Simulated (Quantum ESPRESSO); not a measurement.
# Magnetic state of CrTe2 from several starts, part 2 of 3

A self-consistent run ends on one state, which hangs on the start. Several orders of CrTe2 are started in Quantum ESPRESSO and their energies compared.

Quantum ESPRESSO 7.5; LDA with U = 3.5 eV on Cr d (ortho-atomic projectors); plane waves with GBRV 1.5 LDA potentials, no spin-orbit coupling.

So far, absolute magnetization (μB): step 2 (run 1 (ferro +)) 4.2.

### Step 3. Start 2: antiferro q=(0,1/2,1/2) +−

This order needs a doubled cell of 6 atoms. The wavevector q is in fractions of the reciprocal vectors of the crystal's primitive cell, as the cells of these inputs are built from it; moments change sign between cells as cos(2π q·R).

The input, pw.in:

```
&CONTROL
  calculation = 'scf'
  prefix = 'pwscf'
  outdir = './tmp'
  pseudo_dir = './pseudo'
  disk_io = 'nowf'
/
&SYSTEM
  ibrav = 0
  celldm(1) = 8
  nat = 6
  ntyp = 3
  ecutwfc = 40
  ecutrho = 280
  nbnd = 36
  occupations = 'smearing'
  smearing = 'fd'
  degauss = 0.00367493
  nspin = 2
  starting_magnetization(1) = 0.2143
  starting_magnetization(2) = -0.2143
  starting_magnetization(3) = 0
/
&ELECTRONS
  conv_thr = 1.2d-08
  electron_maxstep = 150
  mixing_beta = 0.3
/
ATOMIC_SPECIES
Cr1    51.9961 cr_lda_v1.5.uspp.F.UPF
Cr2    51.9961 cr_lda_v1.5.uspp.F.UPF
Te    127.6000 te_lda_v1.uspp.F.UPF
CELL_PARAMETERS alat
   0.9125628217029    0.0000000000000    0.0000000000000
  -0.9125628217265    1.5806051723159    0.0000000000000
  -0.4562814108632    0.7903025861580    1.4644322082627
ATOMIC_POSITIONS crystal
Cr1     0.0000000000    0.7500000000    0.5000000000
Cr2     0.0000000000    0.2500000000    0.5000000000
Te      0.3333333300    0.2072710700    0.2521245300
Te      0.3333333300    0.7072710700    0.2521245300
Te      0.6666666700    0.7927289300    0.7478754700
Te      0.6666666700    0.2927289300    0.7478754700
K_POINTS automatic
6 3 6 0 0 0
HUBBARD {ortho-atomic}
U Cr1-3d 3.5000
U Cr2-3d 3.5000
```

On the command line:

```sh
> OMP_NUM_THREADS=1 mpirun -n 4 pw.x -nk 4 -in pw.in > pw.out
```

The program printed:

```text
[banner, memory and clock lines left out]
Program PWSCF v.7.5 starts

     Message from routine setup:
     using ibrav=0 with symmetry is DISCOURAGED, use correct ibrav instead

     bravais-lattice index     =            0
     lattice parameter (alat)  =       8.0000  a.u.
     unit-cell volume          =    1081.4972 (a.u.)^3
     number of atoms/cell      =            6
     number of atomic types    =            3
     number of electrons       =        52.00
     number of Kohn-Sham states=           36
     kinetic-energy cutoff     =      40.0000  Ry
     charge density cutoff     =     280.0000  Ry
     scf convergence threshold =      1.2E-08
     mixing beta               =       0.3000
     number of iterations used =            8  plain     mixing
     Exchange-correlation= SLA  PZ   NOGX NOGC
                           (   1   1   0   0   0   0   0)
     Hubbard projectors: ortho-atomic
     Hubbard parameters of DFT+U (Dudarev formulation) in eV:
     U(Cr1-3d) =  3.5000
     U(Cr2-3d) =  3.5000

     Internal variables: lda_plus_u =T, lda_plus_u_kind = 0

     Internal variables: orbital_resolved =F, hub_pot_fix =F, apply_U = F

     celldm(1)=   8.000000  celldm(2)=   0.000000  celldm(3)=   0.000000
     celldm(4)=   0.000000  celldm(5)=   0.000000  celldm(6)=   0.000000

     crystal axes: (cart. coord. in units of alat)
               a(1) = (   0.912563   0.000000   0.000000 )
               a(2) = (  -0.912563   1.580605   0.000000 )
               a(3) = (  -0.456281   0.790303   1.464432 )

     reciprocal axes: (cart. coord. in units 2 pi/alat)
               b(1) = (  1.095815  0.632669 -0.000000 )
               b(2) = (  0.000000  0.632669 -0.341429 )
               b(3) = (  0.000000 -0.000000  0.682859 )

     PseudoPot. # 1 for Cr read from file:
     cr_lda_v1.5.uspp.F.UPF
     Pseudo is Ultrasoft + core correction, Zval = 14.0

     PseudoPot. # 2 for Cr read from file:
     cr_lda_v1.5.uspp.F.UPF
     Pseudo is Ultrasoft + core correction, Zval = 14.0

     PseudoPot. # 3 for Te read from file:
     te_lda_v1.uspp.F.UPF
     Pseudo is Ultrasoft + core correction, Zval =  6.0

     atomic species   valence    mass     pseudopotential
     Cr1              14.00    51.99610     Cr( 1.00)
     Cr2              14.00    51.99610     Cr( 1.00)
     Te                6.00   127.60000     Te( 1.00)

     Starting magnetic structure
     atomic species   magnetization
     Cr1             0.214
     Cr2            -0.214
     Te              0.000

      4 Sym. Ops., with inversion, found ( 2 have fractional translation)

   Cartesian axes

     site n.     atom                  positions (alat units)
         1        Cr1    tau(   1) = (  -0.9125628   1.5806052   0.7322161  )
         2        Cr2    tau(   2) = (  -0.4562814   0.7903026   0.7322161  )
         3        Te     tau(   3) = (  -0.0000000   0.5268684   0.3692193  )
         4        Te     tau(   4) = (  -0.4562814   1.3171710   0.3692193  )
         5        Te     tau(   5) = (  -0.4562814   1.8440394   1.0952129  )
         6        Te     tau(   6) = (   0.0000000   1.0537368   1.0952129  )

     number of k points=    34  Fermi-Dirac smearing, width (Ry)=  0.0037
                       cart. coord. in units 2pi/alat
        k(    1) = (   0.0000000   0.0000000   0.0000000), wk =   0.0092593
        k(    2) = (   0.0000000   0.0000000   0.1138098), wk =   0.0185185
        k(    3) = (   0.0000000   0.0000000   0.2276195), wk =   0.0185185
        k(    4) = (   0.0000000   0.0000000  -0.3414293), wk =   0.0092593
        k(    5) = (   0.0000000   0.2108897  -0.1138098), wk =   0.0185185
        [... 29 further k-points ...]

     Dense  grid:    85649 G-vectors     FFT dimensions: (  40,  80,  75)

     Smooth grid:    36973 G-vectors     FFT dimensions: (  30,  60,  60)

     Generating pointlists ...
     new r_m :   0.2639 (alat units)  2.1114 (a.u.) for type    1
     new r_m :   0.2639 (alat units)  2.1114 (a.u.) for type    2
     new r_m :   0.2639 (alat units)  2.1114 (a.u.) for type    3

     Initial potential from superposition of free atoms

     starting charge      49.9992, renormalised to      52.0000

     negative rho (up, down):  3.736E-04 3.736E-04

     STARTING HUBBARD OCCUPATIONS:

     =================== HUBBARD OCCUPATIONS ===================
     ------------------------ ATOM    1 ------------------------
     Tr[ns(  1)] (up, down, total) =   3.40000  0.00000  3.40000
     Atomic magnetic moment for atom   1 =   3.40000
     [... lines left out ...]
     ------------------------ ATOM    2 ------------------------
     Tr[ns(  2)] (up, down, total) =   0.00000  3.40000  3.40000
     Atomic magnetic moment for atom   2 =  -3.40000
     [... lines left out ...]
     Number of occupied Hubbard levels =    6.8000

     Atomic wfc used for Hubbard projectors are orthogonalized

     Starting wfcs are   36 randomized atomic wfcs

     Self-consistent Calculation

     iteration #  1     ecut=    40.00 Ry     beta= 0.30
     Davidson diagonalization with overlap
     ethr =  1.00E-02,  avg # of iterations =  4.7

     =================== HUBBARD OCCUPATIONS ===================
     ------------------------ ATOM    1 ------------------------
     Tr[ns(  1)] (up, down, total) =   3.68338  0.46695  4.15034
     Atomic magnetic moment for atom   1 =   3.21643
     [... lines left out ...]
     ------------------------ ATOM    2 ------------------------
     Tr[ns(  2)] (up, down, total) =   0.46696  3.68354  4.15049
     Atomic magnetic moment for atom   2 =  -3.21658
     [... lines left out ...]
     Number of occupied Hubbard levels =    8.3008

     negative rho (up, down):  8.160E-04 8.161E-04

     total energy              =    -456.66730319 Ry
     estimated scf accuracy    <       0.74072306 Ry

     total magnetization       =    -0.00 Bohr mag/cell
     absolute magnetization    =     6.89 Bohr mag/cell

     iteration #  2     ecut=    40.00 Ry     beta= 0.30
     Davidson diagonalization with overlap
     ethr =  1.42E-03,  avg # of iterations =  2.1

     negative rho (up, down):  1.036E-03 1.036E-03

     total energy              =    -456.74407615 Ry
     estimated scf accuracy    <       0.55024611 Ry

     total magnetization       =    -0.00 Bohr mag/cell
     absolute magnetization    =     7.65 Bohr mag/cell

     [... further iterations left out ...]

     iteration # 13     ecut=    40.00 Ry     beta= 0.30
     Davidson diagonalization with overlap
     ethr =  1.33E-10,  avg # of iterations =  5.1

     negative rho (up, down):  3.769E-03 3.769E-03

     total energy              =    -456.82929014 Ry
     estimated scf accuracy    <       0.00000001 Ry

     total magnetization       =     0.00 Bohr mag/cell
     absolute magnetization    =     7.79 Bohr mag/cell

     iteration # 14     ecut=    40.00 Ry     beta= 0.30
     Davidson diagonalization with overlap
     ethr =  2.42E-11,  avg # of iterations =  2.1

     negative rho (up, down):  3.769E-03 3.769E-03

     Magnetic moment per site  (integrated on atomic sphere of radius R)
     atom   1 (R=0.264)  charge= 12.5217  magn=  3.2597
     atom   2 (R=0.264)  charge= 12.5217  magn= -3.2597
     atom   3 (R=0.264)  charge=  3.1745  magn=  0.0436
     atom   4 (R=0.264)  charge=  3.1745  magn= -0.0436
     atom   5 (R=0.264)  charge=  3.1745  magn= -0.0436
     atom   6 (R=0.264)  charge=  3.1745  magn=  0.0436

     End of self-consistent calculation

     =================== HUBBARD OCCUPATIONS ===================
     ------------------------ ATOM    1 ------------------------
     Tr[ns(  1)] (up, down, total) =   4.07924  0.51070  4.58994
     Atomic magnetic moment for atom   1 =   3.56854
     [... lines left out ...]
     ------------------------ ATOM    2 ------------------------
     Tr[ns(  2)] (up, down, total) =   0.51069  4.07922  4.58991
     Atomic magnetic moment for atom   2 =  -3.56853
     [... lines left out ...]
     Number of occupied Hubbard levels =    9.1798

     [... lines left out ...]
     the Fermi energy is     6.9851 ev

!    total energy              =    -456.82929014 Ry
     estimated scf accuracy    <          9.1E-09 Ry
     smearing contrib. (-TS)   =      -0.00103324 Ry
     internal energy E=F+TS    =    -456.82825690 Ry

     The total energy is F=E-TS. E is the sum of the following terms:
     one-electron contribution =    -301.19213809 Ry
     hartree contribution      =     167.72803376 Ry
     xc contribution           =    -102.29142947 Ry
     ewald contribution        =    -221.33363008 Ry
     Hubbard energy            =       0.26090697 Ry

     total magnetization       =     0.00 Bohr mag/cell
     absolute magnetization    =     7.79 Bohr mag/cell

     convergence has been achieved in  14 iterations
```

The job ended after 70 s (4 MPI ranks of Arm Neoverse V2, shared host; peak memory 0.92 GiB).

Spin moment in the atom's sphere by atom:

```csv
atom,spin moment in the atom's sphere (μB)
Cr1,3.26
Cr2,-3.26
Te3,0.04
Te4,-0.04
Te5,-0.04
Te6,0.04
```

This step gave:

- smearing term TS: 0.01406 eV
- magnetization: 0 μB
- absolute magnetization: 7.788 μB
- final state: antiferromagnetic

### Step 4. Run 3 (antiferro q=(0,1/2,0) +−)

This order needs a doubled cell of 6 atoms.

Edit pw.in of step 3 so:

```diff
@@ -35,10 +35,10 @@
   -0.9125628217265    1.5806051723159    0.0000000000000
-  -0.4562814108632    0.7903025861580    1.4644322082627
+   0.0000000000000    0.0000000000000    1.4644322082627
 ATOMIC_POSITIONS crystal
-Cr1     0.0000000000    0.7500000000    0.5000000000
-Cr2     0.0000000000    0.2500000000    0.5000000000
-Te      0.3333333300    0.2072710700    0.2521245300
-Te      0.3333333300    0.7072710700    0.2521245300
-Te      0.6666666700    0.7927289300    0.7478754700
-Te      0.6666666700    0.2927289300    0.7478754700
+Cr1     0.0000000000    0.0000000000    0.5000000000
+Cr2     0.0000000000    0.5000000000    0.5000000000
+Te      0.3333333300    0.3333333350    0.2521245300
+Te      0.3333333300    0.8333333350    0.2521245300
+Te      0.6666666700    0.1666666650    0.7478754700
+Te      0.6666666700    0.6666666650    0.7478754700
 K_POINTS automatic
```

The program printed:

```text
     [... lines left out ...]
Program PWSCF v.7.5 starts
     [... lines left out ...]
     number of atoms/cell      =            6
     [... lines left out ...]
     number of electrons       =        52.00
     number of Kohn-Sham states=           36
     kinetic-energy cutoff     =      40.0000  Ry
     charge density cutoff     =     280.0000  Ry
     scf convergence threshold =      1.2E-08
     [... lines left out ...]
      4 Sym. Ops., with inversion, found
     [... lines left out ...]
     number of k points=    40  Fermi-Dirac smearing, width (Ry)=  0.0037
     [... lines left out ...]
     iteration # 14     ecut=    40.00 Ry     beta= 0.30
     [... lines left out ...]
     Magnetic moment per site  (integrated on atomic sphere of radius R)
     atom   1 (R=0.264)  charge= 12.5222  magn=  3.2733
     atom   2 (R=0.264)  charge= 12.5222  magn= -3.2733
     atom   3 (R=0.264)  charge=  3.1744  magn=  0.0504
     atom   4 (R=0.264)  charge=  3.1744  magn= -0.0504
     atom   5 (R=0.264)  charge=  3.1744  magn= -0.0504
     atom   6 (R=0.264)  charge=  3.1744  magn=  0.0504
     [... lines left out ...]
     Tr[ns(  1)] (up, down, total) =   4.08641  0.50334  4.58976
     [... lines left out ...]
     Tr[ns(  2)] (up, down, total) =   0.50335  4.08641  4.58976
     [... lines left out ...]
     the Fermi energy is     6.9967 ev
!    total energy              =    -456.83012653 Ry
     estimated scf accuracy    <       0.00000001 Ry
     smearing contrib. (-TS)   =      -0.00118764 Ry
     [... lines left out ...]
     total magnetization       =    -0.00 Bohr mag/cell
     absolute magnetization    =     7.85 Bohr mag/cell
     convergence has been achieved in  14 iterations
```

Run time: 72 s. Hardware: 4 MPI ranks; peak memory 1 GiB; 4.8 min of CPU time.

Spin moment in the atom's sphere by atom:

```csv
atom,spin moment in the atom's sphere (μB)
Cr1,3.27
Cr2,-3.27
Te3,0.05
Te4,-0.05
Te5,-0.05
Te6,0.05
```

Read from the output:

```
smearing term TS       : 0.01616 eV
magnetization          : 0 μB
absolute magnetization : 7.85 μB
final state            : antiferromagnetic
```

### Step 5. The states side by side

An order is kept where moments of 0.15 μB or more survive with the typed signs; meshes match where a doubled cell samples the same k points as the first cell.

Orders:

```csv
start,final state,typed order kept,energy over the lowest (meV a seeded atom),largest site moment (μB),net moment (μB a cell of the first run),mesh matched,CPU time (s)
ferro +,ferromagnetic,yes,0,3.304,2.948,yes,62.1
"antiferro q=(0,1/2,1/2) +-",antiferromagnetic,yes,73.1,3.26,0,yes,280.2
"antiferro q=(0,1/2,0) +-",antiferromagnetic,yes,67.41,3.273,0,yes,286.8
```

(Part 2 of 3 ends here.)

[Logs and program files are shortened in this print: banners, set-up blocks, solver, clock and traceback lines can be left out without a mark of their own.]

[Logs are printed without paths, hosts, clocks, repeated set-up lines and the standing remarks that a program may print on its own settings, such as how far it seeks lower states.]

[Hosts, paths, dates, database ids (printed as entryN), source tags and the programs' standing remarks are cut or masked in the printed files.]

[Where a cell is said to come from a database of computed structures, the database is the Materials Project.]
